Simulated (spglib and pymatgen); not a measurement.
# Pr4(GeS4)3: a form to analyse

Pr4(GeS4)3: trigonal, a = 19.4946 Å, b = 19.4946 Å, c = 8.0489 Å, α = 90.00°, β = 90.00°, γ = 120.00°.

Q: Compute d for (111) and (-2 2 1) and their interplanar angle.

A: d(111) = 6.206 Å, d(-2 2 1) = 5.825 Å, angle between normals 56.1°; both lie in the zone [-1 -3 4].

Q: Give the spacings of the planes (301) and (3 -1 0) and the angle between them.

A: d(301) = 4.612 Å, d(3 -1 0) = 6.381 Å, angle between normals 39.2°; both lie in the zone [1 3 -3].

Q: Give the spacings of the planes (-1 2 1) and (3 1 -1) and the angle between them.

A: d(-1 2 1) = 6.206 Å, d(3 1 -1) = 4.047 Å, angle between normals 104.8°; both lie in the zone [-3 2 -7].

The structure is the DFT-relaxed one (GGA, GGA+U or r2SCAN) of Materials Project entry mp-542269. (spglib and pymatgen; tolerance 0.01 Å.)
